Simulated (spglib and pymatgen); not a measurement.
Simulated powder pattern, Fe Kα, λ = 1.93735 Å (kinematic, ideal powder, no thermal factors, no anomalous dispersion; the 14 strongest lines at most, above 1 %, up to 2θ = 90°):

```tsv
2θ (°)	I/Imax (%)
10.21	100
12.07	26
19.95	12
36.76	11
36.96	64
37.50	44
39.05	29
39.73	21
39.94	36
45.03	13
45.44	23
46.51	27
47.30	13
70.58	11
```

Q: Pick the candidate that matches the pattern.
A) Tl4CdI6, P4/mnc (No. 128), a = b = 9.4047 Å, c = 9.9646 Å, α = β = γ = 90.00°
B) Cs5Tl11Cd2, Amm2 (No. 38), a = 5.6727 Å, b = 18.4346 Å, c = 13.4851 Å, α = β = γ = 90.00°
C) CsTlF4, Pbcm (No. 57), a = 6.5644 Å, b = 8.4582 Å, c = 8.5416 Å, α = β = γ = 90.00°
D) Rb5Tl11Cd2, Amm2 (No. 38), a = 5.6297 Å, b = 17.9034 Å, c = 13.1316 Å, α = β = γ = 90.00°

A: B, Cs5Tl11Cd2, Amm2 (No. 38), a = 5.6727 Å, b = 18.4346 Å, c = 13.4851 Å, α = β = γ = 90.00°

Other candidates: CsTlF4, DFT-relaxed, Materials Project mp-1541564; Rb5Tl11Cd2, DFT-relaxed, Materials Project mp-974790; Tl4CdI6, DFT-relaxed, Materials Project mp-570339.

Coordinates from mp-966740 of the Materials Project (computed, not measured). Worked out with spglib and pymatgen to 0.01 Å.
